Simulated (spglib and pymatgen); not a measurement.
Space group P6₃/mmc (No. 194); a = b = 7.2000 Å, c = 5.5299 Å, α = β = 90.00°, γ = 120.00°

| atom | site | symmetry | x | y | z |
|---|---|---|---|---|---|
| Dy | 2d | -6m2 | 0.6667 | 0.3333 | 0.2500 |
| Er | 6h | mm2 | 0.1662 | 0.3325 | 0.2500 |

In the conventional cell, repeated periodically, the Er atom at (0.1662, 0.3325, 0.2500) of the first cell is removed; no atom relaxes.

**Question.** Which space group has the crystal after this change?

**Answer.** Orthorhombic, point group mm2 (order 4, from 24), Pearson symbol oS14. Sites in one of the equivalent settings:

Space group Amm2 (No. 38); a = 5.5299 Å, b = 7.2000 Å, c = 12.4707 Å, α = β = γ = 90.00°

```csv
atom,site,symmetry,x,y,z
Dy,2b,mm2,0.5000,0.5000,0.8333
Dy,2a,mm2,0.0000,0.0000,0.6667
Er,2b,mm2,0.5000,0.5000,0.3338
Er,4e,m..,0.5000,0.2494,0.0831
Er,4d,m..,0.0000,0.2506,0.4169
```

The structure is the DFT-relaxed one (GGA, GGA+U or r2SCAN) of Materials Project entry mp-1183856. (spglib and pymatgen; tolerance 0.01 Å.)
